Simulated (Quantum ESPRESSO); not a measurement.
## K2LiAsF6 (Fm-3m) under strain

```
K2LiAsF6
1.0
    0.00000     4.17240     4.17240
    4.17240     0.00000     4.17240
    4.17240     4.17240     0.00000
K Li As F
2 1 1 6
Direct
  0.75000   0.75000   0.75000
  0.25000   0.25000   0.25000
  0.50000   0.50000   0.50000
  0.00000   0.00000   0.00000
  0.75166   0.24834   0.24834
  0.24834   0.75166   0.75166
  0.24834   0.75166   0.24834
  0.75166   0.24834   0.75166
  0.24834   0.24834   0.75166
  0.75166   0.75166   0.24834
```
The cell comes from the Materials Project (a computed structure). It is K2LiAsF6 in Fm-3m; whether this form has been observed was not checked. Stability against distortions was not tested.

Isotropic strain: all lattice vectors are scaled together, so the volume changes by about three times as much; fractional positions kept.

Method: field gradients by the PAW reconstruction of the field gradient on a scalar-relativistic PBE ground state (a modified build of Quantum ESPRESSO, JTH datasets), 22.5 Ha, k-mesh 5×5×5 through Γ. Values are those of the named site's first atom. Cores are frozen. Against all-electron runs on small test molecules, this scheme's |Vzz| missed by +10 % on K, +6 % on Li, −8 % on As, −6 to +4 % (−29 % in KF) on F.

Unchanged cell: Vzz F (a.u.) = 0.831.

Question: How do these values move along the path (lattice scale factor: 0.98, 1.02)?

Answer: 
```json
[
 {"lattice scale factor": "0.98", "Vzz F (a.u.)": "0.772"},
 {"lattice scale factor": "1", "Vzz F (a.u.)": "0.831"},
 {"lattice scale factor": "1.02", "Vzz F (a.u.)": "0.889"}
]
```
